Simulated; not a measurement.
# S on Pt(111): change of the work function, part 2 of 2

Wanted: Δφ(θ) for S/Pt(111), starting from the fcc site.

Plane-wave DFT, PBE, built-in PAW.

So far, work function, upper face (eV): step 2 (the clean slab) 5.70; step 3 (17 atoms, coverage 0.25 ML, cell 2x2) 5.02.

## Step 4: The covered slab, k-mesh 12×12×1, coverage 1 ML

System of this step: Pt4S (S/Pt(111)). The cell holds 5 atoms: 4 Pt and 1 S. Cell: a = 2.772 Å, b = 2.772 Å, c = 26.803 Å, α = 90.0°, β = 90.0°, γ = 60.0°. Vacuum lies along c.

Another coverage, to see how the dipoles act on each other as their distance changes.

The input, input.yaml:

```yaml
crystal:
  lattice:
    - [2.7718585823, 0.0, 0.0]
    - [1.3859292911, 2.4004999479, 0.0]
    - [0.0, 0.0, 26.8030568336]
  atoms:
    - { symbol: Pt, position: [0.0, 0.0, 0.3357825958] }
    - { symbol: Pt, position: [0.3333333333, 0.3333333333, 0.420221213] }
    - { symbol: Pt, position: [0.6666666667, 0.6666666667, 0.5062845127] }
    - { symbol: Pt, position: [0.0, 0.0, 0.5934208771] }
    - { symbol: S, position: [0.3333333333, 0.3333333333, 0.6642174042] }
kpoints:
  mp_grid: { grid: [12, 12, 1] }
hamiltonian:
  xc: pbe
scf:
  occupations: { method: fermi_dirac, width: 0.1 }
  convergence: { dr2_threshold: 1.0e-08 }
efield:
  axis: 3
  dipole_correction: true
  ramp_position: 0.97
  ramp_width: 0.06
relax:
  f_tol: 0.02
  max_steps: 60
  constraints: [{ sites: [0, 1] }]
output:
  write_potential: true
  write_density: true
  volumetric_format: npy
```

Launch:

```
$ dft run input.yaml --threads 4 --pin off --max-ram 6144MiB --backend cpu --events-out ev --progress --plain --runs-dir out
```

Wall time 6.9 s (4 threads of Intel Xeon 6975P-C (Granite Rapids), shared host); peak memory 0.59 GiB; 26 s of CPU time.

Relaxation path:

```
step  energy less that of the first step (eV)  largest force component (eV/Å)
   1                                   0.0000                          0.1051
   2                                  -0.0004                          0.0808
   3                                  -0.0033                          0.0059
```

The run keeps the 6 symmetry operations that it works with, so distortions that break them were not tested.

The atoms that moved most (Å):

```
atom     dx     dy     dz  length
 Pt4  0.000  0.000  0.046   0.046
  S5  0.000  0.000  0.046   0.046
 Pt3  0.000  0.000  0.025   0.025
```

Final coordinates:

```xyz
5
Lattice="2.7719 0.0000 0.0000 1.3859 2.4005 0.0000 0.0000 0.0000 26.8031" Properties=species:S:1:pos:R:3
Pt    0.0000    0.0000    9.0000
Pt    1.3859    0.8002   11.2632
Pt    2.7719    1.6003   13.5951
Pt    0.0000    0.0000   15.9517
S     1.3859    0.8002   17.8490
```

Numbers from this step:

| Property | Result |
| --- | --- |
| energy at zero smearing | -50992.6301 eV |
| work function, upper face | 4.533 eV |
| work function, lower face | 5.698 eV |
| dipole along the normal | 0.04286 e·Å |
| step between the vacuum levels | -1.166 eV |

Running mean over 2.263 Å of the planar mean; the ramp of the sawtooth is left out. Electron's electrostatic potential energy less the Fermi level against z:

```
z (Å)  electron's electrostatic potential energy less the Fermi level (eV)
  3.5                                                                 5.70
  4.0                                                                 5.70
  4.5                                                                 5.70
  5.0                                                                 5.69
  5.5                                                                 5.68
  6.0                                                                 5.64
  6.5                                                                 5.44
  7.0                                                                 4.64
  7.5                                                                 1.22
  8.0                                                                -4.95
  8.5                                                                -9.97
  9.0                                                                -11.6
  9.5                                                                -11.9
 10.0                                                                -12.0
 10.5                                                                -12.1
 11.0                                                                -12.1
 11.5                                                                -12.1
 12.0                                                                -11.6
 12.5                                                                -11.4
 13.0                                                                -11.7
 13.5                                                                -12.1
 14.0                                                                -11.9
 14.5                                                                -11.4
 15.0                                                                -11.4
 15.5                                                                -12.3
 16.0                                                                -13.2
 16.5                                                                -14.1
 17.0                                                                -12.5
 17.5                                                                -8.95
 18.0                                                                -6.23
 18.5                                                                -4.11
 19.0                                                               -0.571
 19.5                                                                 2.78
 20.0                                                                 4.17
 20.5                                                                 4.46
 21.0                                                                 4.52
 21.5                                                                 4.53
 22.0                                                                 4.53
 22.5                                                                 4.53
 23.0                                                                 4.53
 23.5                                                                 4.53
```

The relaxation took 3 steps and lowered the energy by 0.0033 eV; the largest force on the free atoms ends at 0.0059 eV/Å.

The covered face has 4.53 eV, -1.17 eV against the clean one; the bare back face has moved by +0.03 eV, a measure of how thin the slab is.

## Step 5: Work function against coverage

This step: plane-wave DFT, PBE, built-in PAW; work function against coverage.

The runs are now put side by side.

This step gave:

* work function of the clean face: 5.703 eV
* largest change of the work function: -1.170 eV

Work function of the covered face against coverage:

```
coverage (adsorbates/nm²)  work function of the covered face (eV)
                     0.00                                    5.70
                     3.76                                    5.02
                    15.03                                    4.53
```

The dipole per adsorbate comes from the change of the cell's dipole. Coverage, by row:

```
coverage (1/nm²)  coverage (ML)  work function (eV)  change (eV)  dipole per adsorbate, positive end outwards (debye)  mean height of the added atoms over the highest substrate atom (Å)
           3.757           0.25               5.023      -0.6798                                                0.489                                                                1.56
           15.03              1               4.533        -1.17                                                0.211                                                               1.897
```

## Step 6: Results

```
work function of the clean face                        : 5.70 eV
work function at 0.25 ML                               : 5.02 eV
work function at 1 ML                                  : 4.53 eV
dipole per adsorbate at 0.25 ML, positive end outwards : 0.49 D
```

S lowers the work function of Pt(111) at the lowest coverage, by 0.68 eV: the adsorbate layer has its positive end outwards. An electronegative adsorbate that lowers the work function shows that charge transfer alone doesn't fix the sign: the pushed-back electron tail of the metal and the adsorbate's own polarisation count too. At the highest coverage the adsorbates are pressed to about 2.8 Å, closer than unbonded atoms of this kind usually come, so a real layer may not reach it. The slab has 4 layers, at the tabulated experimental lattice constant, one starting site was run, and quantum-size effects of a slab this thin can reach one or two tenths of an eV.

[Logs are printed without paths, hosts, clocks, repeated set-up lines and the standing remarks that a program may print on its own settings, such as how far it seeks lower states.]

[Hosts, paths, dates, database ids (printed as entryN), source tags and the programs' standing remarks are cut or masked in the printed files.]

[Maps of the electrostatic potential energy from the program leave out the sawtooth potential of an applied field or a dipole correction, so their vacuum need not be flat; planar profiles and work functions include it.]
